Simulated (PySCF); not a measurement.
Gas-phase reaction: 2 GeHCl3 + 2 H ⇌ 2 GeH2 + 3 Cl2

Method: PySCF energies plus ideal-gas RRHO corrections (1 bar). † marks an energy on the PBE0/def2-TZVP geometry and frequencies; other levels use their own. CCSD(T) freezes the core. Open shells (unrestricted): H (multiplicity 2); the rest are closed-shell singlets. Ge: all electrons, no relativistic terms. GeH2: computed as isolated molecules; such fragments, hydroxides, amides, oligomers or adducts are transient or little studied in the gas. CCSD(T) isn't extrapolated to the basis-set limit.

CCSD(T)/def2-TZVPP† gives ΔH°(298 K) = 829 kJ.

Q: What do PBE0/def2-QZVP†, PBE/def2-SVP, HF/def2-TZVP† give?

A: PBE0/def2-QZVP†: 806 kJ; PBE/def2-SVP: 817 kJ; HF/def2-TZVP†: 926 kJ. For scale, ΔH°(298 K) is 829 kJ at this level, 794 kJ at ωB97M-V/def2-TZVP†, and runs from 464 to 967 kJ over the 20 levels computed.
